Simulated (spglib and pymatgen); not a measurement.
# MnSe: a form to analyse

The cell below is in an arbitrary setting: basis, origin, orientation and order of atoms are not standard.

```yaml
crystal:
  lattice:
    - [1.92712, 2.80012, 1.82765]
    - [1.41679, 4.91118, -4.94342]
    - [-3.59127, -0.89955, 1.09009]
  atoms:
    - { symbol: Mn, position: [0.01094, 0.73678, 0.04343] }
    - { symbol: Mn, position: [0.01094, 0.23678, 0.54343] }
    - { symbol: Se, position: [0.34427, 0.98678, 0.96010] }
    - { symbol: Se, position: [0.67761, 0.48678, 0.12677] }
```

Task: Determine the space group and list the independent atoms.

Result: Hexagonal, point group 6/mmm, Pearson symbol hP4, NiAs type structure; the primitive cell holds 4 atoms. Sites, in one of the equivalent choices of origin:

Space group P6₃/mmc (No. 194); a = b = 3.859 Å, c = 5.972 Å, α = β = 90.00°, γ = 120.00°

```
atom  site  symmetry       x       y       z
----  ----  --------  ------  ------  ------
Mn      2a      -3m.  0.0000  0.0000  0.0000
Se      2d      -6m2  0.6667  0.3333  0.2500
```

The structure is the DFT-relaxed one (GGA, GGA+U or r2SCAN) of Materials Project entry mp-10204. Analysis: spglib and pymatgen, 0.01 Å.
